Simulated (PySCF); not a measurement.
Gas-phase reaction: SnCl2 + 2 H + 2 C2H6 → Sn(CH3)4 + 2 HCl

Computed with PySCF (xtb for GFN2) and rigid-rotor harmonic-oscillator thermochemistry at 1 bar. † marks an energy on the PBE0/def2-TZVP geometry and frequencies; other levels use their own. MP2 freezes the core. Open shells (unrestricted): H (multiplicity 2); the rest are closed-shell singlets. GFN2 has no spin-polarisation term. Sn: scalar-relativistic def2 core potential, no spin-orbit coupling. MP2 isn't extrapolated to the basis-set limit.

GFN2-xTB gives ΔH°(298 K) = 17 kJ.

Task: What do ωB97X-V/def2-TZVP†, r2SCAN/def2-TZVP†, MP2/def2-TZVPP† give?

Result: ωB97X-V/def2-TZVP†: -249 kJ; r2SCAN/def2-TZVP†: -228 kJ; MP2/def2-TZVPP†: -259 kJ. For scale, ΔH°(298 K) is 17 kJ at this level, -249 kJ at ωB97M-V/def2-TZVP†, and runs from -281 to 17 kJ over the 16 levels computed († marks an energy on the PBE0/def2-TZVP geometry).
